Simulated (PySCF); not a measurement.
Gas-phase reaction: 2 Al(OH)3 → Al2O + 3 H2 + 5 O

Energies from PySCF, thermal terms from the rigid-rotor harmonic-oscillator model, ideal gas at 1 bar. † marks an energy on the PBE0/def2-TZVP geometry and frequencies; other levels use their own. MP2 and CCSD(T) freeze the core. 6-31G* has spherical d functions here. Open shells (unrestricted): O (multiplicity 3); the rest are closed-shell singlets. Spin-orbit splitting is ignored; it lowers the true energy and changes the entropy of O. B3LYP is the form with VWN-RPA correlation. Al(OH)3: computed as isolated molecules; such fragments, hydroxides, amides, oligomers or adducts are transient or little studied in the gas. MP2 isn't extrapolated to the basis-set limit. CCSD(T) isn't extrapolated to the basis-set limit. Warning, large T1 diagnostic: Al2O (CCSD(T)/def2-SVP†).

```json
[
 {"level": "B3LYP/6-31G*", "ΔH°(298 K), kJ": "[?]"},
 {"level": "CCSD(T)/def2-SVP†", "ΔH°(298 K), kJ": "2747"},
 {"level": "MP2/def2-SVP†", "ΔH°(298 K), kJ": "2955"},
 {"level": "PBE0/def2-TZVP", "ΔH°(298 K), kJ": "[?]"},
 {"level": "r2SCAN/def2-TZVP†", "ΔH°(298 K), kJ": "3059"},
 {"level": "ωB97X-V/def2-TZVP†", "ΔH°(298 K), kJ": "[?]"}
]
```

Problem. What belongs in the gaps?

Solution. 
- B3LYP/6-31G*, ΔH°(298 K), kJ: 2787
- PBE0/def2-TZVP, ΔH°(298 K), kJ: 2987
- ωB97X-V/def2-TZVP†, ΔH°(298 K), kJ: 3028
